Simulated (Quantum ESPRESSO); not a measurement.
Field gradients of RbHgClF2 from PBE PAW (JTH datasets; density from pw.x of a modified build of Quantum ESPRESSO, gradients reconstructed from it by a script), 25 Ha, k-mesh 5×5×5 through Γ:

```
CELL_PARAMETERS angstrom
      4.69547     0.00000     0.00000
      0.00000     5.24437     0.00000
      0.00000     0.00000     4.69547
ATOMIC_POSITIONS crystal
  Rb 0.00000 0.00000 0.00000
  Hg 0.50000 0.50000 0.50000
  Cl 0.50000 0.00000 0.50000
  F  0.00000 0.50000 0.50000
  F  0.50000 0.50000 0.00000
```
The cell was made here from a computed Materials Project entry: one of 3 F replaced by Cl, cell and atoms relaxed (PBE without dispersion, pw.x of Quantum ESPRESSO, symmetry kept). The parent is RbHgF3 in Pm-3m; whether this form has been observed was not checked. The swapped cell is a model, not a known phase. Stability against distortions was not tested.

Vzz is the sum of three terms, each taken along its main axis: the smooth valence density, the ions (nucleus and frozen core) with the augmentation charges of all other spheres, and the all-electron minus smooth density in the atom's own sphere. The split hangs on the datasets.  Cores are frozen. Against all-electron runs on small test molecules, this scheme's |Vzz| missed by −3 to −9 % on Cl, −6 to +4 % (−29 % in KF) on F. Rb, Hg had no test against all-electron runs. Spin–orbit coupling is left out, a limit on Hg.

| site | smooth valence density | ions and other spheres | own sphere | Vzz (a.u.) |
|---|---|---|---|---|
| Rb (atom 1) | 0.031 | -0.028 | [?] | [?] |
| Hg (atom 2) | 0.055 | -0.018 | [?] | [?] |
| Cl (atom 3) | -0.026 | 0.167 | [?] | [?] |
| F (atoms 4, 5) | -0.053 | 0.300 | [?] | [?] |

Question: Some entries are withheld; supply them.

Answer: 
- Rb (atom 1), own sphere: 0.138
- Rb (atom 1), Vzz (a.u.): 0.141
- Hg (atom 2), own sphere: -0.196
- Hg (atom 2), Vzz (a.u.): -0.159
- Cl (atom 3), own sphere: 1.588
- Cl (atom 3), Vzz (a.u.): 1.729
- F (atoms 4, 5), own sphere: 1.181
- F (atoms 4, 5), Vzz (a.u.): 1.428
